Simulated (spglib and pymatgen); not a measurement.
# SbS in P-1

Space group P-1 (No. 2); a = 3.8694 Å, b = 5.0079 Å, c = 10.3624 Å, α = 83.91°, β = 87.94°, γ = 89.42°

| atom | site | symmetry | x | y | z |
|---|---|---|---|---|---|
| Sb | 2i | 1 | 0.2691 | 0.8076 | 0.4213 |
| S | 2i | 1 | 0.2385 | 0.5755 | 0.6383 |

Problem. Expand the sites to the full conventional cell.

Solution. 4 atoms, in fractional coordinates:

```json
[
 {"atom": "Sb", "x": "0.2691", "y": "0.8076", "z": "0.4213"},
 {"atom": "Sb", "x": "0.7309", "y": "0.1924", "z": "0.5787"},
 {"atom": "S", "x": "0.2385", "y": "0.5755", "z": "0.6383"},
 {"atom": "S", "x": "0.7615", "y": "0.4245", "z": "0.3617"}
]
```

The structure is the DFT-relaxed one (GGA, GGA+U or r2SCAN) of Materials Project entry mp-1065860. (spglib and pymatgen; tolerance 0.01 Å.)
